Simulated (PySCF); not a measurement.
Gas-phase reaction: c-Si₃H₆ + 3 NH → trisilylamine + 2 N

Computed with PySCF and rigid-rotor harmonic-oscillator thermochemistry at 1 bar. † marks an energy on the PBE0/def2-TZVP geometry and frequencies; other levels use their own. CCSD(T) freezes the core. Open shells (unrestricted): NH (multiplicity 3), N (multiplicity 4); the rest are closed-shell singlets. c-Si₃H₆: computed as isolated molecules; such fragments, hydroxides, amides, oligomers or adducts are transient or little studied in the gas. CCSD(T) isn't extrapolated to the basis-set limit.

```csv
level,"ΔH°(298 K), kJ"
CCSD(T)/def2-SVP†,(withheld)
M06-2X/def2-TZVP†,-491
PBE0/def2-TZVP,(withheld)
r2SCAN/def2-TZVP†,-421
LDA/def2-TZVP†,-444
ωB97M-V/def2-TZVP†,(withheld)
```

Question: Some entries are withheld; supply them.

Answer: 
- CCSD(T)/def2-SVP†, ΔH°(298 K), kJ: -482
- PBE0/def2-TZVP, ΔH°(298 K), kJ: -392
- ωB97M-V/def2-TZVP†, ΔH°(298 K), kJ: -469
